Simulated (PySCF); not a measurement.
Gas-phase reaction: InH₃ + 2 H + C₃H₇ (i-propyl) + N = In(CH₃)₃.NH₃

Energies from PySCF, thermal terms from the rigid-rotor harmonic-oscillator model, ideal gas at 1 bar. † marks an energy on the PBE0/def2-TZVP geometry and frequencies; other levels use their own. MP2 and CCSD(T) freeze the core. Open shells (unrestricted): H (multiplicity 2), C₃H₇ (i-propyl) (multiplicity 2), N (multiplicity 4); the rest are closed-shell singlets. In: scalar-relativistic def2 core potential, no spin-orbit coupling. Adducts (In(CH₃)₃.NH₃) have no counterpoise correction, and HF, PBE, BLYP, B3LYP and PBE0 lack dispersion. InH₃, In(CH₃)₃.NH₃: computed as isolated molecules; such fragments, hydroxides, amides, oligomers or adducts are transient or little studied in the gas. MP2 isn't extrapolated to the basis-set limit; its ΔH°(298 K) is -1133.4 kJ in def2-SVP and -1230.2 kJ in def2-TZVPP. CCSD(T) isn't extrapolated to the basis-set limit. The harmonic model lacks anharmonicity and excited electronic states, which grow with temperature; levels with a mode under 35 cm⁻¹ are left out. Internal rotation in C₃H₇ (i-propyl) is treated as a harmonic vibration of one conformer, which makes the entropy rough. Soft modes under 120 cm⁻¹ make the harmonic entropy rough for In(CH₃)₃.NH₃.

ΔH° and ΔS° at 298 K: CCSD(T)/def2-SVP† -1110 kJ, -448 J/K; MP2/def2-SVP† -1133 kJ, -448 J/K; MP2/def2-TZVPP† -1230 kJ, -448 J/K; PBE0/def2-TZVP -1178 kJ, -448 J/K.

**Question.** With the heat capacities included, give log10 K (1 bar) at 500, 600, 1400, 1600, 1800 K from CCSD(T)/def2-SVP†, MP2/def2-SVP†, MP2/def2-TZVPP†, PBE0/def2-TZVP.

**Answer.** 
```csv
T (K),CCSD(T)/def2-SVP†,MP2/def2-SVP†,MP2/def2-TZVPP†,PBE0/def2-TZVP
500,92.5,94.9,105.0,99.6
600,73.1,75.2,83.6,79.0
1400,17.7,18.6,22.2,20.3
1600,12.6,13.3,16.5,14.8
1800,8.5,9.2,12.0,10.5
```
